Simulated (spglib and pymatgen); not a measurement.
A powder of Pr(CuGe)₂ is tetragonal.

Simulated powder pattern, Ag Kα, λ = 0.560885 Å (kinematic, ideal powder, no thermal factors, no anomalous dispersion; the 18 strongest lines at most, above 1 %, up to 2θ = 30°):

```csv
2θ (°),I/Imax (%)
10.93,21
12.25,83
12.64,100
12.67,5.2
15.49,68
16.77,13
17.66,32
19.79,45
20.06,5.5
21.97,24
22.02,20
23.57,27
25.23,11
25.43,26
25.50,7.6
28.33,7.5
29.74,12
29.97,17
```

Task: Index the lines and give the lattice centring and cell parameters.

Result: Centring I, a = 4.163 Å, b = 4.163 Å, c = 10.166 Å, α = 90.00°, β = 90.00°, γ = 90.00°. Lines: 10.93° (110), 12.25° (103), 12.64° (112), 12.67° (004), 15.49° (200), 16.77° (114), 17.66° (105), 19.79° (213), 20.06° (204), 21.97° (220), 22.02° (116), 23.57° (215), 25.23° (303), 25.43° (312), 25.50° (008), 28.33° (305), 29.74° (323), 29.97° (208). The structure behind the pattern has space group I4/mmm (No. 139); the lines alone need not fix it.

Structure: Materials Project mp-4924, relaxed with DFT. (spglib and pymatgen; tolerance 0.01 Å.)
